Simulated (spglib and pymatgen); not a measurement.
This cell was written in a non-standard basis with a shifted origin.

```yaml
crystal:
  lattice:
    - [3.66680, 2.03148, -3.79859]
    - [3.21422, 3.55452, 5.00366]
    - [-0.17061, -4.91602, -2.79378]
  atoms:
    - { symbol: Br, position: [0.07258, 0.45509, 0.32121] }
    - { symbol: Br, position: [0.57258, 0.45509, 0.82121] }
    - { symbol: H, position: [0.92337, 0.80588, 0.17200] }
    - { symbol: H, position: [0.72179, 0.80588, 0.67200] }
    - { symbol: H, position: [0.07258, 0.10430, 0.61963] }
    - { symbol: H, position: [0.57258, 0.10430, 0.11963] }
    - { symbol: H, position: [0.07258, 0.10430, 0.32121] }
    - { symbol: H, position: [0.57258, 0.10430, 0.82121] }
    - { symbol: H, position: [0.22179, 0.80588, 0.17200] }
    - { symbol: H, position: [0.42337, 0.80588, 0.67200] }
    - { symbol: N, position: [0.57258, 0.95509, 0.82121] }
    - { symbol: N, position: [0.07258, 0.95509, 0.32121] }
```

Question: Reduce this cell to its standard setting and name the space group.

Answer: Cubic, point group -43m, Pearson symbol cP6; the primitive cell holds 6 atoms. Sites, in one of the equivalent choices of origin:

Space group P-43m (No. 215); a = b = c = 4.000 Å, α = β = γ = 90.00°

| atom | site | symmetry | x | y | z |
|---|---|---|---|---|---|
| H | 4e | .3m | 0.8508 | 0.8508 | 0.8508 |
| Br | 1b | -43m | 0.5000 | 0.5000 | 0.5000 |
| N | 1a | -43m | 0.0000 | 0.0000 | 0.0000 |

The structure is the DFT-relaxed one (GGA, GGA+U or r2SCAN) of Materials Project entry mp-36248. Worked out with spglib and pymatgen to 0.01 Å.
